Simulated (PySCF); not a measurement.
Gas-phase reaction: ZrO₂ + Cl₂ → ZrOCl₂ + O

Method: PySCF energies plus ideal-gas RRHO corrections (1 bar). † marks an energy on the PBE0/def2-TZVP geometry and frequencies. MP2 and CCSD(T) freeze the core. Open shells (unrestricted): O (multiplicity 3); the rest are closed-shell singlets. Spin-orbit splitting is ignored; it lowers the true energy and changes the entropy of O. Zr: scalar-relativistic def2 core potential, no spin-orbit coupling. ZrOCl₂: computed as isolated molecules; such fragments, hydroxides, amides, oligomers or adducts are transient or little studied in the gas. MP2 isn't extrapolated to the basis-set limit. CCSD(T) isn't extrapolated to the basis-set limit. Warning, large T1 diagnostic: ZrO₂ (CCSD(T)/def2-TZVPP†).

```tsv
level	ΔH°(298 K), kJ
BLYP/def2-TZVP†	-29
CCSD(T)/def2-TZVPP†	?
HF/def2-TZVP†	?
MP2/def2-TZVPP†	-73
PBE/def2-TZVP†	?
ωB97M-V/def2-TZVP†	-103
ωB97X-V/def2-TZVP†	-108
```

Q: What belongs in the gaps?

A: 
- CCSD(T)/def2-TZVPP†, ΔH°(298 K), kJ: -120
- HF/def2-TZVP†, ΔH°(298 K), kJ: -407
- PBE/def2-TZVP†, ΔH°(298 K), kJ: -17
